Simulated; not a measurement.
**LaAl3Cu with a Al vacancy: spectral function in the small cell's zone**

Aim: the bands of LaAl3Cu with a Al vacancy unfolded onto the small cell's zone, to see what the defect does to them. Spin–orbit coupling is left out of the bands unless a step names it.

Program: an electronic-structure code. Level of theory: DFT, PBEsol+U, plane-wave PAW, default files, scalar-relativistic. Results are calculated unless marked as measured.

## (1) The host crystal

The structure is tetragonal, space group I4mm (No. 107). The conventional cell has a = 4.280 Å, b = 4.280 Å, c = 10.668 Å, α = 90.00°, β = 90.00°, γ = 90.00°. Nearest to La lie 12 Al at 3.19 to 3.42 Å and 4 Cu at 3.35 Å. Cu has 5 Al at 2.43 to 2.47 Å and 4 La at 3.35 Å nearest. Nearest to Al lie 2 Cu at 2.47 Å and 6 Al at 2.71 to 3.03 Å and 4 La at 3.41 to 3.42 Å. Nearest to Al lie 1 Cu at 2.43 Å and 4 Al at 2.71 Å and 4 La at 3.19 Å. Farther neighbours are not listed.

## (2) The host crystal

The perfect host is the reference for the supercell.

input.yaml

```yaml
crystal:
  lattice:
    - [-2.13992695, 2.13992695, 5.33419121]
    - [2.13992695, -2.13992695, 5.33419121]
    - [2.13992695, 2.13992695, -5.33419121]
  atoms:
    - { symbol: La, position: [0.9971919, 0.9971919, 0.0] }
    - { symbol: Cu, position: [0.63082357, 0.63082357, 0.0] }
    - { symbol: Al, position: [0.74654845, 0.24654845, 0.5] }
    - { symbol: Al, position: [0.24654845, 0.74654845, 0.5] }
    - { symbol: Al, position: [0.40288863, 0.40288863, 0.0] }
kpoints:
  mp_grid: { grid: [8, 8, 8] }
scf:
  occupations: { method: fermi_dirac, width: 0.05 }
  n_extra_bands: 4
hamiltonian:
  xc: pbesol
  pseudopotentials: { kind: paw }
  hubbard: [{ species: La, l: f, u_eff: 6 }]
output:
  forces: true
  stress: true
```

Run with:

```
> dft run input.yaml --threads 4 --pin off --max-ram 12288MiB --backend cpu --events-out ev --progress --plain --runs-dir out
```

Numbers of over 12 decimals in the logs are rounded to 6 here.

Log:

```text
basis.fft_grid_basis auto: the FFT boxes are laid along the combinations [[1, 0, 1], [0, 1, 1], [0, 0, 1]] of the cell's own vectors, 4.280, 4.280 and 6.133 Å long. The dense box has 30×30×45 points. Along the cell's own vectors, as sized, it would have 45×45×45, 2.25 times as many. Of the 8 symmetry operations that the crystal satisfies within crystal.symmetry.tolerance (time reversal apart; of a slab, those that ke [...]
La: projections on atomic orbitals take those of the free atom [Kr 4d10] 4f0 5s2 5p6 5d1 6s2, of charge +0.00 (hamiltonian.pseudopotentials.projection_atoms); the dataset's partial waves leave at most 1.9e-5 of an orbital's norm unspanned inside its sphere
Cu: projections on atomic orbitals take those of the free atom [Ne] 3s2 3p6 3d10 4s1, of charge +0.00 (hamiltonian.pseudopotentials.projection_atoms); the dataset's partial waves leave at most 2.0e-6 of an orbital's norm unspanned inside its sphere
Al: projections on atomic orbitals take those of the free atom [Ne] 3s2 3p1, of charge +0.00 (hamiltonian.pseudopotentials.projection_atoms); the dataset's partial waves leave at most 3.3e-8 of an orbital's norm unspanned inside its sphere
scf.n_extra_bands = 4 over 20 filled bands (N_el = 39.0): the run solves 24 bands
Engine: dft, x86_64-unknown-linux-gnu
Pseudopotentials: kind: paw
Pseudopotential: La, paw, valence charge 11, recommended cutoff 420 eV (normal), La.paw
Pseudopotential: Cu, paw, valence charge 19, recommended cutoff 420 eV (normal), Cu.paw
Pseudopotential: Al, paw, valence charge 3, recommended cutoff 420 eV (normal), Al.paw
Functional definition: PBEsol
  exchange = pbesol_x
  correlation = pbesol_c
Crystal: 5 atoms, lattice volume = 97.707 Å³
Basis set: ecut = 420 eV, 1897 PW (Γ), FFT grids on a1+a3, a2+a3, a3, exchange–correlation on 60×60×90 points (8 copies of the dense FFT grid, shifted against one another)
Bands: 24, of which v1, the nominal top of the filled ones, is band 20 counted from 1 (19 counted from 0)
Symmetry: 8 space group operations
Space group: I4mm (ITA 107), of the structure as read, at distance tolerance 4.6e-5 Å
k-points: 59 of 512 (time reversal used)
Non-local potential: La, projectors of the file, l = 0: 3, l = 1: 2, l = 2: 2, l = 3: 3
Non-local potential: Cu, projectors of the file, l = 0: 3, l = 1: 2, l = 2: 3, l = 3: 1
Non-local potential: Al, projectors of the file, l = 0: 2, l = 1: 2, l = 2: 1
PAW form: soft (Blöchl's): semilocal exchange-correlation on the pseudo side does not see the compensation charge
PAW frozen core: La, regenerated for the run's functional, and the local potential with it (the file was generated under x = pbe(κ = 0.804, μ = 0.219515), c = pbe(β = 0.066725))
PAW frozen core: Cu, regenerated for the run's functional, and the local potential with it (the file was generated under x = pbe(κ = 0.804, μ = 0.219515), c = pbe(β = 0.066725))
PAW frozen core: Al, regenerated for the run's functional, and the local potential with it (the file was generated under x = pbe(κ = 0.804, μ = 0.219515), c = pbe(β = 0.066725))
PAW one-centre angular grid: La, 590 points (default); XC on 64 Gauss nodes
PAW one-centre angular grid: Cu, 590 points (default); XC on 64 Gauss nodes
PAW one-centre angular grid: Al, 110 points (default); XC on 64 Gauss nodes
Initial density: superposition of atomic densities (chi_scale 0.1, normalization cell, long waves of neutral atoms under a Hubbard term (reshape's long-wave potential 0.00 eV rms, cloud 3.39 Å wide))
Initial wavefunctions: pseudopotential atomic-orbital guess
Functional: x = pbesol(κ = 0.804, μ = 0.123457), c = pbesol(β = 0.046)
SCF iter   1: F=—  HF=-14344.571825 eV  |F-HF|=—  |Δ(HF+E_count)|=         —  Δρ=7.31e-1  dr2=4.87e2  ethr=3.10e-3  ⟨swp⟩=8.1  Hψ=7575  notcnv=0
preconditioner: auto → Kerker (q_TF=auto, 2.341 Å⁻¹)  [metal: Δε(μ)=0.016 eV  Ē_g=7.818 eV  σ=0.050 eV  W_gap=0.08  n_scr=22 (ndim 8)  ℏωp=20.2 eV  f_vac=0.000  D(μ)=6.14/eV (n_scr^D=76)]
SCF iter   2: F=—  HF=-14418.304997 eV  |F-HF|=—  |Δ(HF+E_count)|=    7.37e1  Δρ=5.31e-1  dr2=1.59e2  ethr=3.10e-3  ⟨swp⟩=9.8  Hψ=9226  notcnv=0  defer=12
SCF iter   3: F=—  HF=-14338.701035 eV  |F-HF|=—  |Δ(HF+E_count)|=    7.96e1  Δρ=2.82e-1  dr2=4.94e1  ethr=3.10e-3  ⟨swp⟩=7.3  Hψ=7749  notcnv=0  defer=14
SCF iter   4: F=—  HF=-14326.925680 eV  |F-HF|=—  |Δ(HF+E_count)|=    1.18e1  Δρ=1.00e-1  dr2=8.47e0  ethr=3.10e-3  ⟨swp⟩=6.7  Hψ=4872  notcnv=0  defer=10
SCF iter   5: F=—  HF=-14327.478535 eV  |F-HF|=—  |Δ(HF+E_count)|=   5.53e-1  Δρ=1.07e-1  dr2=8.41e0  ethr=3.10e-3  ⟨swp⟩=3.4  Hψ=2974  notcnv=0  defer=2
SCF iter   6: F=—  HF=-14325.944234 eV  |F-HF|=—  |Δ(HF+E_count)|=    1.53e0  Δρ=2.98e-2  dr2=8.94e-1  ethr=3.10e-3  ⟨swp⟩=5.4  Hψ=3862  notcnv=0  defer=1
SCF iter   7: F=—  HF=-14325.800530 eV  |F-HF|=—  |Δ(HF+E_count)|=   1.44e-1  Δρ=7.34e-3  dr2=1.03e-1  ethr=2.29e-3  ⟨swp⟩=3.1  Hψ=2720  notcnv=0
SCF iter   8: F=—  HF=-14325.779924 eV  |F-HF|=—  |Δ(HF+E_count)|=   2.06e-2  Δρ=1.19e-3  dr2=4.74e-3  ethr=2.63e-4  ⟨swp⟩=5.5  Hψ=2863  notcnv=0  defer=4
SCF iter   9: F=—  HF=-14325.780174 eV  |F-HF|=—  |Δ(HF+E_count)|=   2.51e-4  Δρ=3.57e-3  dr2=1.24e-2  ethr=1.22e-5  ⟨swp⟩=3.1  Hψ=3200  notcnv=0
SCF iter  10: F=—  HF=-14325.778504 eV  |F-HF|=—  |Δ(HF+E_count)|=   1.67e-3  Δρ=1.08e-3  dr2=1.05e-3  ethr=1.22e-5  ⟨swp⟩=3.0  Hψ=2601  notcnv=0  defer=1
SCF iter  11: F=—  HF=-14325.778352 eV  |F-HF|=—  |Δ(HF+E_count)|=   1.52e-4  Δρ=3.95e-5  dr2=2.59e-6  ethr=2.69e-6  ⟨swp⟩=2.2  Hψ=2038  notcnv=0
SCF iter  12: F=—  HF=-14325.778342 eV  |F-HF|=—  |Δ(HF+E_count)|=   1.01e-5  Δρ=4.31e-5  dr2=1.28e-6  ethr=6.65e-9  ⟨swp⟩=3.9  Hψ=3082  notcnv=0
SCF iter  13: F=-14325.778342 eV  HF=-14325.778342 eV  |F-HF|=1.84e-9  |Δ(HF+E_count)|=   1.98e-7  Δρ=1.52e-6  dr2=2.69e-9  ethr=2.56e-10  ⟨swp⟩=6.0  Hψ=7406  notcnv=0
SCF 1 converged in 13 iterations: F = -14325.778342 eV  dr2 = 2.69e-9
  greatest PAW one-centre occupation: 1.000 electrons in one spin orbital (limit 2), on the Cu atom at site 1 (counted from 0), in its partial waves of l = 0
SCF converged after 13 iterations
Free energy (F): -14325.778342 eV
Harris-Foulkes:  -14325.778342 eV  (|F-HF|=1.84e-9)
Internal energy: -14325.768959 eV  (E = F + TS)
E sigma→0 (E₀):  -14325.773651 eV
Entropy (-TS):   -0.009383 eV (-1.877 meV/atom)
Fermi energy:    9.771869 eV
--- Per-component energies (eV) ---
  E_band       = -506.986201
  E_kinetic    = 560.854994
  E_local      = -6649.664071  (includes V_loc(G=0)·N_el)
  E_nonlocal   = 512.829550
  E_hartree    = 2968.687331
  E_xc         = -346.547797
  E_vxc        = -351.318204  (∫ρ·V_xc dr)
  E_hubbard    = 0.154144  (on-site DFT+U / exact-exchange correction)
  E_vhub       = 0.153540  (the Hubbard potential's part of the band-sum identity)
  E_paw        = -8314.211876  (= ΣΔE_a)
  E_vpaw       = -517.215324  (= ΣTr[D̂ρ^β])
  E_aug_tail   = 0.000245  (compensation charges beyond the density's cutoff)
  E_ewald      = -3058.304608
  E_core_change = 0.433129  (= ΣΔE_core)
  E_smearing   = -0.009383  (= −TS)
  E_closure    = 0.000000  (closes the sum)
  Σ components = -14325.778342   (vs F -14325.778342, Δ=0.00e0)
--- Forces (eV/Å), atoms counted from 1 ---
  atom   1  La     0.00000000     0.00000000     0.04160860
  atom   2  Cu     0.00000000    -0.00000000     0.00320952
  atom   3  Al     0.00000000    -0.00000000    -0.08559147
  atom   4  Al    -0.00000000     0.00000000    -0.08559147
  atom   5  Al    -0.00000000     0.00000000     0.12634705
  max |Σ_I F_I| component: 1.78e-5 eV/Å
--- Stress (GPa, compression-positive) ---
       -1.060826       0.000000       0.000000
        0.000000      -1.060826       0.000000
        0.000000       0.000000      -1.080985
  P = ⅓ Tr σ = -1.0675 GPa (-10.675 kbar)
Occupation matrices written to <dir>
```

Wall time 4.3 s (4 threads of Intel Xeon 6975P-C (Granite Rapids), shared host); peak memory 0.65 GiB.

This step gave:

* free energy: -14325.7783 eV
* energy at zero smearing: -14325.7737 eV
* smearing term TS: 0.009383 eV
* Fermi energy: 9.772 eV
* symmetry operations: 8
* pressure: -1.068 GPa

Forces of up to 0.13 eV/Å remain, so this geometry is not at rest at this level.

## (3) Relaxation

System of this step: La4Al11Cu4. The cell holds 19 atoms: 4 La, 4 Cu and 11 Al. Its edges and angles: a = 6.053 Å, b = 8.617 Å, c = 8.617 Å, α = 90.8°, β = 69.4°, γ = 110.6°. It derives from LaAl3Cu. How the cell was made: vacancy; removed: Al. Nearest the centre at fractional (0.497, 0.122, 0.628): Cu6 at 2.47 Å, Cu7 at 2.47 Å, Al16 at 2.71 Å, Al19 at 2.71 Å, Al9 at 3.03 Å, Al12 at 3.03 Å, Al11 at 3.03 Å, La4 at 3.41 Å.

Atoms near a foreign or missing neighbour move off the ideal sites, so they are relaxed first.

input.yaml

```yaml
crystal:
  lattice:
    - [4.2798539, -4.2798539, 0.0]
    - [-6.41978085, -2.13992695, 5.33419121]
    - [-2.13992695, -6.41978085, -5.33419121]
  atoms:
    - { symbol: La, position: [0.4971919, 0.7471919, 0.7528081] }
    - { symbol: La, position: [0.9971919, 0.4971919, 0.5028081] }
    - { symbol: La, position: [0.4971919, 0.2471919, 0.2528081] }
    - { symbol: La, position: [0.9971919, 0.9971919, 0.0028081] }
    - { symbol: Cu, position: [0.13082357, 0.38082357, 0.11917643] }
    - { symbol: Cu, position: [0.63082357, 0.13082357, 0.86917643] }
    - { symbol: Cu, position: [0.13082357, 0.88082357, 0.61917643] }
    - { symbol: Cu, position: [0.63082357, 0.63082357, 0.36917643] }
    - { symbol: Al, position: [0.49654845, 0.87154845, 0.37845155] }
    - { symbol: Al, position: [0.99654845, 0.62154845, 0.12845155] }
    - { symbol: Al, position: [0.49654845, 0.37154845, 0.87845155] }
    - { symbol: Al, position: [0.99654845, 0.12154845, 0.62845155] }
    - { symbol: Al, position: [0.99654845, 0.87154845, 0.37845155] }
    - { symbol: Al, position: [0.49654845, 0.62154845, 0.12845155] }
    - { symbol: Al, position: [0.99654845, 0.37154845, 0.87845155] }
    - { symbol: Al, position: [0.90288863, 0.15288863, 0.34711137] }
    - { symbol: Al, position: [0.40288863, 0.90288863, 0.09711137] }
    - { symbol: Al, position: [0.90288863, 0.65288863, 0.84711137] }
    - { symbol: Al, position: [0.40288863, 0.40288863, 0.59711137] }
kpoints:
  mp_grid: { grid: [6, 6, 6] }
scf:
  occupations: { method: fermi_dirac, width: 0.05 }
  n_extra_bands: 21
hamiltonian:
  xc: pbesol
  pseudopotentials: { kind: paw }
  hubbard: [{ species: La, l: f, u_eff: 6 }]
output:
  forces: true
relax:
  f_tol: 0.04
  max_steps: 40
```

Log:

```text
[...]
Crystal: 19 atoms, lattice volume = 390.829 Å³
Basis set: ecut = 420 eV, 7623 PW (Γ), exchange–correlation on 90×120×120 points (8 copies of the dense FFT grid, shifted against one another)
Bands: 98, of which v1, the nominal top of the filled ones, is band 77 counted from 1 (76 counted from 0)
Symmetry: 2 space group operations
[...]
k-points: 68 of 216 (time reversal used)
[...]
SCF iter   1: F=—  HF=-56853.172256 eV  |F-HF|=—  |Δ(HF+E_count)|=         —  Δρ=7.43e-1  dr2=2.04e3  ethr=3.10e-3  ⟨swp⟩=9.8  Hψ=32712  notcnv=0
[...]
SCF iter  15: F=-56776.028471 eV  HF=-56776.028488 eV  |F-HF|=1.70e-5  |Δ(HF+E_count)|=   1.70e-5  Δρ=7.65e-5  dr2=1.56e-5  ethr=2.61e-8  ⟨swp⟩=5.9  Hψ=30213  notcnv=0
SCF 1 converged in 15 iterations: F = -56776.028471 eV  dr2 = 1.56e-5
[...]
relax step   1: F+E_penalty+E_count = -56776.02847058 eV  Δ(F+E_penalty+E_count) = +0.000e0 eV  max|allowed force component| = 3.679e-1 eV/Å  Δτ_max = 0.0000 Å  (15 SCF iters, dr2 threshold 4.00e-5 eV, accepted)
[...]
iter 1 solved again at ethr=3.82e-4 eV; its pass at ethr=3.10e-3 eV (dr2=5.85e-1 eV) is discarded
[...]
SCF iter   8: F=-56776.138108 eV  HF=-56776.138114 eV  |F-HF|=6.78e-6  |Δ(HF+E_count)|=   1.95e-6  Δρ=4.21e-5  dr2=5.56e-6  ethr=5.53e-9  ⟨swp⟩=5.0  Hψ=27635  notcnv=0
SCF 2 converged in 8 iterations: F = -56776.138108 eV  dr2 = 5.56e-6
relax step   2: F+E_penalty+E_count = -56776.13810760 eV  Δ(F+E_penalty+E_count) = -1.096e-1 eV  max|allowed force component| = 3.231e-1 eV/Å  Δτ_max = 0.1000 Å  (8 SCF iters, dr2 threshold 8.46e-6 eV, accepted)
SCF iter   1: F=—  HF=-56776.298757 eV  |F-HF|=—  |Δ(HF+E_count)|=         —  Δρ=8.37e-3  dr2=2.27e-1  ethr=2.56e-3  ⟨swp⟩=5.0  Hψ=15349  notcnv=0  defer=725
[...]
SCF iter   8: F=-56776.198131 eV  HF=-56776.198135 eV  |F-HF|=4.22e-6  |Δ(HF+E_count)|=   3.06e-6  Δρ=3.48e-5  dr2=4.07e-6  ethr=4.26e-9  ⟨swp⟩=4.0  Hψ=28545  notcnv=0
SCF 3 converged in 8 iterations: F = -56776.198131 eV  dr2 = 4.07e-6
relax step   3: F+E_penalty+E_count = -56776.19813069 eV  Δ(F+E_penalty+E_count) = -6.002e-2 eV  max|allowed force component| = 6.145e-2 eV/Å  Δτ_max = 0.0902 Å  (8 SCF iters, dr2 threshold 6.52e-6 eV, accepted)
SCF iter   1: F=—  HF=-56776.209586 eV  |F-HF|=—  |Δ(HF+E_count)|=         —  Δρ=2.30e-3  dr2=1.64e-2  ethr=1.04e-4  ⟨swp⟩=4.6  Hψ=13403  notcnv=0  defer=745
[...]
SCF iter   9: F=-56776.202751 eV  HF=-56776.202751 eV  |F-HF|=2.73e-8  |Δ(HF+E_count)|=   3.83e-8  Δρ=2.90e-6  dr2=2.73e-8  ethr=6.54e-11  ⟨swp⟩=5.0  Hψ=23719  notcnv=0
SCF 4 converged in 9 iterations: F = -56776.202751 eV  dr2 = 2.73e-8
relax step   4: F+E_penalty+E_count = -56776.20275085 eV  Δ(F+E_penalty+E_count) = -4.620e-3 eV  max|allowed force component| = 2.475e-2 eV/Å  Δτ_max = 0.0280 Å  (9 SCF iters, accepted)
NSCF: frozen V_eff on 68 k-points
the band table was solved once a step of the walk had ended and its energy, with any forces and stress, was formed, with the checks that follow a solve (29531 applications of the Hamiltonian). They found nothing against the state; the energy, forces and stress were not computed again (output.eigenvalues in the input reference)
SCF converged after 9 iterations
Free energy (F): -56776.202751 eV
[...]
Internal energy: -56776.139447 eV  (E = F + TS)
E sigma→0 (E₀):  -56776.171099 eV
Entropy (-TS):   -0.063304 eV (-3.332 meV/atom)
Fermi energy:    9.269240 eV
[...]
--- Forces (eV/Å), atoms counted from 1 ---
  atom   1  La     0.00106288     0.00021009     0.01661304
  atom   2  La    -0.00046234     0.00025639    -0.00333824
  atom   3  La     0.00046234    -0.00025639    -0.00333824
  atom   4  La    -0.00106288    -0.00021009     0.01661304
  atom   5  Cu     0.00545135    -0.00738291     0.01139077
  atom   6  Cu    -0.00563229    -0.00098307     0.00355602
  atom   7  Cu     0.00563229     0.00098307     0.00355602
  atom   8  Cu    -0.00545135     0.00738291     0.01139077
  atom   9  Al     0.00892331     0.02475200    -0.00880025
  atom  10  Al     0.00000000     0.00000000    -0.00084324
  atom  11  Al    -0.00892331    -0.02475200    -0.00880025
  atom  12  Al     0.00000000     0.00000000     0.00872545
  atom  13  Al     0.00181244    -0.01286965    -0.00876300
  atom  14  Al     0.00000000    -0.00000000    -0.00954457
  atom  15  Al    -0.00181244     0.01286965    -0.00876300
  atom  16  Al    -0.01067855    -0.01093392     0.00644987
  atom  17  Al    -0.00111119     0.01135902    -0.01629189
  atom  18  Al     0.00111119    -0.01135902    -0.01629189
  atom  19  Al     0.01067855     0.01093392     0.00644987
  max |Σ_I F_I| component: 2.97e-5 eV/Å
--- Band table (eV; the first three rows and the last of 68) ---
  k-point 0: bands = [... 73 lower, 8.7413, 9.0576, 9.3819, 9.5599, 9.7334, 9.8620, 10.4717, 10.4850, ... 17 higher]
  k-point 1: bands = [... 73 lower, 8.7179, 8.8626, 9.1085, 9.3678, 9.7812, 10.0425, 10.4814, 10.5618, ... 17 higher]
  k-point 2: bands = [... 73 lower, 8.5752, 8.7257, 8.9303, 9.1401, 9.7818, 10.0259, 10.4177, 10.5402, ... 17 higher]
  k-point 67: bands = [... 73 lower, 8.7829, 8.9383, 8.9404, 9.4506, 9.5154, 9.8273, 9.9902, 10.7493, ... 17 higher]
Occupation matrices written to <dir>
--- Relaxed structure (4 steps of the walk, 4 accepted, 0 SCFs on fresh bases) ---
  F+E_penalty+E_count = -56776.20275085 eV   max|allowed force component| = 2.475e-2 eV/Å
  atoms:
    - { symbol: La, position: [0.510138, 0.756791, 0.736750] }
    - { symbol: La, position: [1.003683, 0.495870, 0.508626] }
    - { symbol: La, position: [0.483562, 0.241374, 0.254130] }
    - { symbol: La, position: [1.009903, 1.013250, -0.00679131] }
    - { symbol: Cu, position: [0.113668, 0.373532, 0.134939] }
    - { symbol: Cu, position: [0.637711, 0.144084, 0.866225] }
    - { symbol: Cu, position: [0.140148, 0.883775, 0.605916] }
    - { symbol: Cu, position: [0.624925, 0.615061, 0.376468] }
    - { symbol: Al, position: [0.494657, 0.859839, 0.364963] }
    - { symbol: Al, position: [0.996430, 0.621430, 0.128570] }
    - { symbol: Al, position: [0.500219, 0.385037, 0.890161] }
    - { symbol: Al, position: [0.995542, 0.120542, 0.629458] }
    - { symbol: Al, position: [0.999859, 0.865353, 0.365511] }
    - { symbol: Al, position: [0.496149, 0.621149, 0.128851] }
    - { symbol: Al, position: [0.999984, 0.384489, 0.884647] }
    - { symbol: Al, position: [0.869166, 0.137958, 0.367169] }
    - { symbol: Al, position: [0.409613, 0.905214, 0.083125] }
    - { symbol: Al, position: [0.912476, 0.666875, 0.844786] }
    - { symbol: Al, position: [0.401623, 0.382831, 0.612042] }
```

Wall time 3.6 min (4 threads); peak memory 4.1 GiB.

This run has no spin polarisation although its electron count is odd.

Relaxation path:

```
step  energy less that of the first step (eV)  largest force component (eV/Å)
   1                                   0.0000                          0.3679
   2                                  -0.1096                          0.3231
   3                                  -0.1697                          0.0614
   4                                  -0.1743                          0.0248
```

Forces are held to the 2 operations that the run works with; a distortion that breaks them can't arise in this run.

The atoms that moved most (Å):

```
atom      dx      dy      dz  length
Al16  -0.091   0.048  -0.187   0.213
Al19   0.091  -0.048  -0.187   0.213
Al11  -0.096  -0.120   0.009   0.154
 Al9   0.096   0.120   0.009   0.154
 La1   0.028   0.027   0.137   0.142
 La4  -0.028  -0.027   0.137   0.142
 Cu5  -0.060  -0.012  -0.123   0.138
 Cu8   0.060   0.012  -0.123   0.138
```

This step gave:

```yaml
free_energy: -56776.2028 eV
energy_at_zero_smearing: -56776.1711 eV
smearing_term_ts: 0.06330 eV
fermi_energy: 9.269 eV
symmetry_operations: 2
```

The relaxation ends 9.2 meV an atom lower, with a largest force component of 0.025 eV/Å.

[end of part 1 of 4]

[Logs are printed without paths, hosts, clocks, repeated set-up lines and the standing remarks that a program may print on its own settings, such as how far it seeks lower states.]

[Hosts, paths, dates, database ids (printed as entryN), source tags and the programs' standing remarks are cut or masked in the printed files.]

[Maps of the electrostatic potential energy from the program leave out the sawtooth potential of an applied field or a dipole correction, so their vacuum need not be flat; work functions include it.]
